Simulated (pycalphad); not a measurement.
**Phase fractions of Al-18.15Ta (wt.%)**

All values are pycalphad results on the COST 507 light-alloy database (1999) (1 atm), not direct measurements. The database dates from 1999; later assessments differ in places, in temperatures and in the compounds included. Amounts are mole fractions of atoms. Diffusion is slow at the low end, where real alloys seldom reach equilibrium.

```tsv
T (K)	liquid	AL3M_D022	fcc
1650	1.000	-	-
1600	0.978	0.022	-
1550	0.947	0.053	-
1500	0.925	0.075	-
1450	0.910	0.090	-
1400	0.898	0.102	-
1350	0.890	0.110	-
1300	0.884	0.116	-
1250	0.880	0.120	-
1200	0.877	0.123	-
1150	0.875	0.125	-
1100	0.874	0.126	-
1050	0.873	0.127	-
1000	0.873	0.127	-
950	0.872	0.128	-
900	-	0.126	0.874
850	-	0.126	0.874
800	-	0.127	0.873
750	-	0.127	0.873
700	-	0.128	0.872
650	-	0.128	0.872
600	-	0.128	0.872
550	-	0.128	0.872
500	-	0.128	0.872
```

Database names, with the compositions (at.%) that they take in these runs: AL3M_D022: Al 75 Ta 25.
